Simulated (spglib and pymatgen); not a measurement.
## CuBi(PSe₃)₂ in P-31c

Space group P-31c (No. 163); a = b = 6.6123 Å, c = 14.7377 Å, α = β = 90.00°, γ = 120.00°

```json
[
 {"atom": "Cu", "site": "2a", "symmetry": "3.2", "x": "0.0000", "y": "0.0000", "z": "0.2500"},
 {"atom": "Bi", "site": "2d", "symmetry": "3.2", "x": "0.6667", "y": "0.3333", "z": "0.2500"},
 {"atom": "P", "site": "4f", "symmetry": "3..", "x": "0.3333", "y": "0.6667", "z": "0.1726"},
 {"atom": "Se", "site": "12i", "symmetry": "1", "x": "0.0310", "y": "0.3250", "z": "0.3677"}
]
```

### Question
Expand the sites to the full conventional cell.

### Answer
20 atoms, in fractional coordinates:

```json
[
 {"atom": "Cu", "x": "0.0000", "y": "0.0000", "z": "0.2500"},
 {"atom": "Cu", "x": "0.0000", "y": "0.0000", "z": "0.7500"},
 {"atom": "Bi", "x": "0.3333", "y": "0.6667", "z": "0.7500"},
 {"atom": "Bi", "x": "0.6667", "y": "0.3333", "z": "0.2500"},
 {"atom": "P", "x": "0.3333", "y": "0.6667", "z": "0.1726"},
 {"atom": "P", "x": "0.3333", "y": "0.6667", "z": "0.3274"},
 {"atom": "P", "x": "0.6667", "y": "0.3333", "z": "0.6726"},
 {"atom": "P", "x": "0.6667", "y": "0.3333", "z": "0.8274"},
 {"atom": "Se", "x": "0.0310", "y": "0.3250", "z": "0.3677"},
 {"atom": "Se", "x": "0.0310", "y": "0.7060", "z": "0.1323"},
 {"atom": "Se", "x": "0.2940", "y": "0.3250", "z": "0.1323"},
 {"atom": "Se", "x": "0.2940", "y": "0.9690", "z": "0.3677"},
 {"atom": "Se", "x": "0.3250", "y": "0.0310", "z": "0.8677"},
 {"atom": "Se", "x": "0.3250", "y": "0.2940", "z": "0.6323"},
 {"atom": "Se", "x": "0.6750", "y": "0.7060", "z": "0.3677"},
 {"atom": "Se", "x": "0.6750", "y": "0.9690", "z": "0.1323"},
 {"atom": "Se", "x": "0.7060", "y": "0.0310", "z": "0.6323"},
 {"atom": "Se", "x": "0.7060", "y": "0.6750", "z": "0.8677"},
 {"atom": "Se", "x": "0.9690", "y": "0.2940", "z": "0.8677"},
 {"atom": "Se", "x": "0.9690", "y": "0.6750", "z": "0.6323"}
]
```

Structure: Materials Project mp-569715, relaxed with DFT. By spglib and pymatgen, symprec 0.01 Å.
